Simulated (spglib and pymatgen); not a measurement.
## Ca(BH₄)₂ in I-42d

Space group I-42d (No. 122); a = b = 5.9417 Å, c = 13.1259 Å, α = β = γ = 90.00°

| atom | site | symmetry | x | y | z |
|---|---|---|---|---|---|
| Ca | 4a | -4.. | 0.0000 | 0.0000 | 0.0000 |
| B | 8c | 2.. | 0.0000 | 0.0000 | 0.2198 |
| H | 16e | 1 | 0.1414 | 0.5957 | 0.0823 |
| H | 16e | 1 | 0.1036 | 0.1294 | 0.2752 |

Q: Generate every atomic position in the conventional cell.

A: 44 atoms, in fractional coordinates:

```json
[
 {"atom": "Ca", "x": "0.0000", "y": "0.0000", "z": "0.0000"},
 {"atom": "Ca", "x": "0.0000", "y": "0.5000", "z": "0.2500"},
 {"atom": "Ca", "x": "0.5000", "y": "0.0000", "z": "0.7500"},
 {"atom": "Ca", "x": "0.5000", "y": "0.5000", "z": "0.5000"},
 {"atom": "B", "x": "0.0000", "y": "0.0000", "z": "0.2198"},
 {"atom": "B", "x": "0.0000", "y": "0.0000", "z": "0.7802"},
 {"atom": "B", "x": "0.0000", "y": "0.5000", "z": "0.0302"},
 {"atom": "B", "x": "0.0000", "y": "0.5000", "z": "0.4698"},
 {"atom": "B", "x": "0.5000", "y": "0.0000", "z": "0.5302"},
 {"atom": "B", "x": "0.5000", "y": "0.0000", "z": "0.9698"},
 {"atom": "B", "x": "0.5000", "y": "0.5000", "z": "0.2802"},
 {"atom": "B", "x": "0.5000", "y": "0.5000", "z": "0.7198"},
 {"atom": "H", "x": "0.0957", "y": "0.1414", "z": "0.8323"},
 {"atom": "H", "x": "0.0957", "y": "0.3586", "z": "0.4177"},
 {"atom": "H", "x": "0.1414", "y": "0.5957", "z": "0.0823"},
 {"atom": "H", "x": "0.1414", "y": "0.9043", "z": "0.1677"},
 {"atom": "H", "x": "0.3586", "y": "0.5957", "z": "0.6677"},
 {"atom": "H", "x": "0.3586", "y": "0.9043", "z": "0.5823"},
 {"atom": "H", "x": "0.4043", "y": "0.1414", "z": "0.9177"},
 {"atom": "H", "x": "0.4043", "y": "0.3586", "z": "0.3323"},
 {"atom": "H", "x": "0.5957", "y": "0.6414", "z": "0.3323"},
 {"atom": "H", "x": "0.5957", "y": "0.8586", "z": "0.9177"},
 {"atom": "H", "x": "0.6414", "y": "0.0957", "z": "0.5823"},
 {"atom": "H", "x": "0.6414", "y": "0.4043", "z": "0.6677"},
 {"atom": "H", "x": "0.8586", "y": "0.0957", "z": "0.1677"},
 {"atom": "H", "x": "0.8586", "y": "0.4043", "z": "0.0823"},
 {"atom": "H", "x": "0.9043", "y": "0.6414", "z": "0.4177"},
 {"atom": "H", "x": "0.9043", "y": "0.8586", "z": "0.8323"},
 {"atom": "H", "x": "0.1036", "y": "0.1294", "z": "0.2752"},
 {"atom": "H", "x": "0.1036", "y": "0.3706", "z": "0.9748"},
 {"atom": "H", "x": "0.1294", "y": "0.6036", "z": "0.5252"},
 {"atom": "H", "x": "0.1294", "y": "0.8964", "z": "0.7248"},
 {"atom": "H", "x": "0.3706", "y": "0.6036", "z": "0.2248"},
 {"atom": "H", "x": "0.3706", "y": "0.8964", "z": "0.0252"},
 {"atom": "H", "x": "0.3964", "y": "0.1294", "z": "0.4748"},
 {"atom": "H", "x": "0.3964", "y": "0.3706", "z": "0.7752"},
 {"atom": "H", "x": "0.6036", "y": "0.6294", "z": "0.7752"},
 {"atom": "H", "x": "0.6036", "y": "0.8706", "z": "0.4748"},
 {"atom": "H", "x": "0.6294", "y": "0.1036", "z": "0.0252"},
 {"atom": "H", "x": "0.6294", "y": "0.3964", "z": "0.2248"},
 {"atom": "H", "x": "0.8706", "y": "0.1036", "z": "0.7248"},
 {"atom": "H", "x": "0.8706", "y": "0.3964", "z": "0.5252"},
 {"atom": "H", "x": "0.8964", "y": "0.6294", "z": "0.9748"},
 {"atom": "H", "x": "0.8964", "y": "0.8706", "z": "0.2752"}
]
```

Structure: Materials Project mp-1191340, relaxed with DFT. (spglib and pymatgen; tolerance 0.01 Å.)
